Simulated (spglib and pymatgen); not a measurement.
Space group P4/mbm (No. 127); a = b = 9.4809 Å, c = 2.9296 Å, α = β = γ = 90.00°

```tsv
atom	site	symmetry	x	y	z
Mg	4g	m.2m	0.3238	0.1762	0.0000
Mn	2a	4/m..	0.0000	0.0000	0.0000
B	4g	m.2m	0.1254	0.3746	0.0000
Ir	2c	m.mm	0.0000	0.5000	0.5000
Ir	8j	m..	0.0717	0.2144	0.5000
```

The cell is strained by -2 % along [100]; perpendicular directions and fractional coordinates are kept.

### Question
Give the symmetry of the changed crystal and its independent sites.

### Answer
Orthorhombic, point group mmm (order 8, from 16), Pearson symbol oP20. (No energy is implied.) Sites in one of the equivalent settings:

Space group Pbam (No. 55); a = 9.291 Å, b = 9.481 Å, c = 2.930 Å, α = β = γ = 90.00°

```
atom  site  symmetry       x       y       z
----  ----  --------  ------  ------  ------
Mg      4g       ..m  0.3238  0.1762  0.0000
Mn      2a     ..2/m  0.0000  0.0000  0.0000
B       4g       ..m  0.1254  0.3746  0.0000
Ir      2d     ..2/m  0.0000  0.5000  0.5000
Ir      4h       ..m  0.2856  0.4283  0.5000
Ir      4h       ..m  0.0717  0.2144  0.5000
```

The structure is the DFT-relaxed one (GGA, GGA+U or r2SCAN) of Materials Project entry mp-1189623. Analysis: spglib and pymatgen, 0.01 Å.
